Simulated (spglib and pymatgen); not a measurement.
```cif
data_F18Lu6
_chemical_formula_sum 'Lu6 F18'
_space_group_name_H-M_alt 'P-3c1'
_space_group_IT_number 165
_space_group_name_Hall '-P 3 2"c'
_cell_length_a 6.57548
_cell_length_b 6.57548
_cell_length_c 6.76122
_cell_angle_alpha 90.000
_cell_angle_beta 90.000
_cell_angle_gamma 120.000
loop_
_atom_site_label
_atom_site_type_symbol
_atom_site_symmetry_multiplicity
_atom_site_Wyckoff_symbol
_atom_site_fract_x
_atom_site_fract_y
_atom_site_fract_z
_atom_site_occupancy
Lu1 Lu 6 f 0.34685 0.34685 0.25000 1
F1 F 2 a 0.00000 0.00000 0.25000 1
F2 F 4 d 0.33333 0.66667 0.18310 1
F3 F 12 g 0.37558 0.07092 0.07752 1
```

Q: Treat the ions as point charges Lu +3, F -1: what are the Madelung potentials and the lattice sum per formula unit?

A: Ewald energy -60.79 eV per LuF3 (-5866 kJ/mol). Potentials: Lu (6f) -29.69 V, F (2a) 10.72 V, F (4d) 11.48 V, F (12g) 10.64 V (zero of potential: the cell average). This is the point-charge term alone, without repulsion, polarisation or covalency.

The structure is the DFT-relaxed one (GGA, GGA+U or r2SCAN) of Materials Project entry mp-1210818. By spglib and pymatgen, symprec 0.01 Å.
